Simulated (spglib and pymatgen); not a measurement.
Nd₂S₃: a form to analyse

Space group Pnma (No. 62); a = 7.513 Å, b = 4.054 Å, c = 15.666 Å, α = β = γ = 90.00°

```
atom  site  symmetry       x       y       z
----  ----  --------  ------  ------  ------
Nd      4c       .m.  0.2648  0.2500  0.0442
Nd      4c       .m.  0.1449  0.2500  0.7957
S       4c       .m.  0.0098  0.2500  0.6091
S       4c       .m.  0.1461  0.2500  0.2189
S       4c       .m.  0.3736  0.2500  0.4327
```

**Question.** With the formal charges Nd +3, S -2, give the electrostatic site potentials and the Ewald energy per formula unit.

**Answer.** Ewald energy -125.98 eV per Nd2S3 (-12156 kJ/mol). Potentials: Nd (4c at 0.265, 0.250, 0.044) -24.61 V, Nd (4c at 0.145, 0.250, 0.796) -25.06 V, S (4c at 0.010, 0.250, 0.609) 16.57 V, S (4c at 0.146, 0.250, 0.219) 17.40 V, S (4c at 0.374, 0.250, 0.433) 17.52 V (zero of potential: the cell average). This is the point-charge term alone, without repulsion, polarisation or covalency.

Coordinates from mp-438 of the Materials Project (computed, not measured). Worked out with spglib and pymatgen to 0.01 Å.
